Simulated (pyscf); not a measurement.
H₂Si=SiH₂, singlet

Gas-phase minimum from PySCF at ωB97X-D3(BJ)/def2-SVP, one conformer. 

SMILES: [SiH2]=[SiH2]
```xyz
6

Si     1.1208    -0.2450    -0.0287
Si    -0.6497     0.8368    -0.4327
H      2.3958     0.4259     0.3216
H      1.1715    -1.7262    -0.0757
H     -1.9247     0.1659    -0.7829
H     -0.7004     2.3180    -0.3856
```
Charge 0, spin multiplicity 1.

Bonded distances (Å): Si1–Si2 2.114, Si1–H3 1.483, Si1–H4 1.483, Si2–H5 1.483, Si2–H6 1.483. Bond angles (°): Si2–Si1–H3 122.3, Si2–Si1–H4 122.3, H3–Si1–H4 115.5, Si1–Si2–H5 122.3, Si1–Si2–H6 122.3, H5–Si2–H6 115.5.

Properties at ωB97X-D3(BJ)/def2-SVP:

```yaml
harmonic_wavenumbers_unscaled: 137, 356, 566, 571, 603, 636, 874, 954, 2289, 2297, 2306, 2315 cm⁻¹
zero_point_energy: 19.9 kcal/mol
rotational_symmetry_number: 4
Entropy of this conformer at 298 K and 1 atm, rigid rotor and harmonic oscillator, modes under 100 cm⁻¹ raised to 100: 266.5 J/(mol K)
dipole_moment: 0.00 D
```

Single-point totals, which compare only within one level (frozen core for MP2 and CC):

| level | total energy (hartree) |
|---|---|
| ωB97X-D3(BJ)/def2-TZVP | -581.38387 |
| PBE/def2-TZVP | -581.02711 |
| r²SCAN/def2-TZVP | -581.27514 |
| B3LYP-D3(BJ)/def2-TZVP | -581.38756 |
| PBE0-D3(BJ)/def2-TZVP | -581.08738 |
| M06-2X/def2-TZVP | -581.27699 |
| ωB97M-D3(BJ)/def2-TZVP | -581.40957 |
| HF/def2-TZVPP | -580.13440 |
| MP2/def2-TZVPP | -580.37906 |
| CCSD/def2-TZVPP | -580.42041 |
| CCSD(T)/def2-TZVPP | -580.43320 |

The CCSD(T) − MP2 part came from the unnamed code, without density fitting, on the same reference.
